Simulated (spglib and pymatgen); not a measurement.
**EuNbO₄ in C2/c**

Space group C2/c (No. 15); a = 7.193 Å, b = 11.127 Å, c = 5.166 Å, α = γ = 90.00°, β = 131.30°

```json
[
 {"atom": "Eu", "site": "4e", "symmetry": "2", "x": "0.0000", "y": "0.1285", "z": "0.2500"},
 {"atom": "Nb", "site": "4e", "symmetry": "2", "x": "0.0000", "y": "0.6061", "z": "0.2500"},
 {"atom": "O", "site": "8f", "symmetry": "1", "x": "0.3414", "y": "0.2113", "z": "0.3345"},
 {"atom": "O", "site": "8f", "symmetry": "1", "x": "0.2417", "y": "0.4696", "z": "0.1996"}
]
```

Question: What layers does a cut along (110) meet, and what is the surface unit cell?

Answer: Surface mesh 5.166 Å × 6.625 Å, angle 111.0°, area 31.95 Å². The stacking repeats (up to a lateral shift) every 4.861 Å. Layers (atoms within 0.1 Å grouped), per mesh:

| layer | height (Å) | atoms | formal charge | gap to next (Å) |
|---|---|---|---|---|
| 1 | 0.00 | Eu O | +1 | 0.48 |
| 2 | 0.48 | O | -2 | 0.30 |
| 3 | 0.78 | O | -2 | 0.51 |
| 4 | 1.29 | Nb | +5 | 0.26 |
| 5 | 1.55 | O | -2 | 0.51 |
| 6 | 2.06 | O | -2 | 0.26 |
| 7 | 2.32 | Nb | +5 | 0.51 |
| 8 | 2.83 | O | -2 | 0.30 |
| 9 | 3.13 | O | -2 | 0.48 |
| 10 | 3.61 | O Eu | +1 | 1.26 |

With formal charges Eu +3, Nb +5, O -2: the layers are charged, but a repeat unit that starts at layer 1 has no dipole, Tasker type II (non-polar for that cut).

Structure: Materials Project mp-12646, relaxed with DFT. Worked out with spglib and pymatgen to 0.01 Å.
